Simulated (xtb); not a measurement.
Species: C5H5NO, SMILES `O=c1cccc[nH]1` (charge 0, multiplicity 1).

Task: Give a relaxed geometry from GFN2-xTB (xtb).

Result: the end point of this relaxation (outside a Z-matrix the atoms follow the SMILES, hydrogens last).
Bonded distances (Å): O1–C2 1.216, C2–C3 1.443, C2–N7 1.396, C3–C4 1.355, C3–H8 1.078, C4–C5 1.416, C4–H9 1.080, C5–C6 1.357, C5–H10 1.076, C6–N7 1.351, C6–H11 1.080, N7–H12 1.013. Bond angles (°): O1–C2–C3 126.9, O1–C2–N7 119.4, C3–C2–N7 113.6, C2–C3–C4 121.7, C2–C3–H8 116.3, C4–C3–H8 122.0, C3–C4–C5 120.8, C3–C4–H9 120.3, C5–C4–H9 118.9, C4–C5–C6 118.4, C4–C5–H10 120.8, C6–C5–H10 120.9, C5–C6–N7 120.6, C5–C6–H11 122.7, N7–C6–H11 116.7, C2–N7–C6 124.9, C2–N7–H12 115.0, C6–N7–H12 120.1.
